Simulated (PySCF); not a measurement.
Gas-phase reaction: SiF₂(OH)₂ + 2 HF → SiF₄ + 2 H₂O

Energies from PySCF, thermal terms from the rigid-rotor harmonic-oscillator model, ideal gas at 1 bar. † marks an energy on the PBE0/def2-TZVP geometry and frequencies. MP2 freezes the core. All species are closed-shell singlets. B3LYP is the form with VWN-RPA correlation. No R ln 2 is added for the mirror-image form of SiF₂(OH)₂. SiF₂(OH)₂: computed as isolated molecules; such fragments, hydroxides, amides, oligomers or adducts are transient or little studied in the gas. MP2 isn't extrapolated to the basis-set limit; its ΔH°(298 K) is -56.6 kJ in def2-SVP and -61.4 kJ in def2-TZVPP. The harmonic model lacks anharmonicity and excited electronic states, which grow with temperature; levels with a mode under 35 cm⁻¹ are left out. Internal rotation in SiF₂(OH)₂ is treated as a harmonic vibration of one conformer, which makes the entropy rough.

ΔH° and ΔS° at 298 K: B3LYP/def2-TZVP† -70 kJ, -11 J/K; BLYP/def2-TZVP† -73 kJ, -11 J/K; M06-2X/def2-TZVP† -59 kJ, -11 J/K; MP2/def2-SVP† -57 kJ, -11 J/K; MP2/def2-TZVPP† -61 kJ, -11 J/K.

**Question.** With the heat capacities included, give log10 K (1 bar) at 500, 600, 1800, 2000, 2500 K from B3LYP/def2-TZVP†, BLYP/def2-TZVP†, M06-2X/def2-TZVP†, MP2/def2-SVP†, MP2/def2-TZVPP†.

**Answer.** 
```
T (K)  B3LYP/def2-TZVP†  BLYP/def2-TZVP†  M06-2X/def2-TZVP†  MP2/def2-SVP†  MP2/def2-TZVPP†
-----  ----------------  ---------------  -----------------  -------------  ---------------
500                 6.6              6.9                5.5            5.2              5.7
600                 5.3              5.6                4.4            4.2              4.6
1800                0.7              0.8                0.4            0.3              0.5
2000                0.5              0.5                0.2            0.1              0.3
2500                0.0              0.1               -0.2           -0.3             -0.2
```
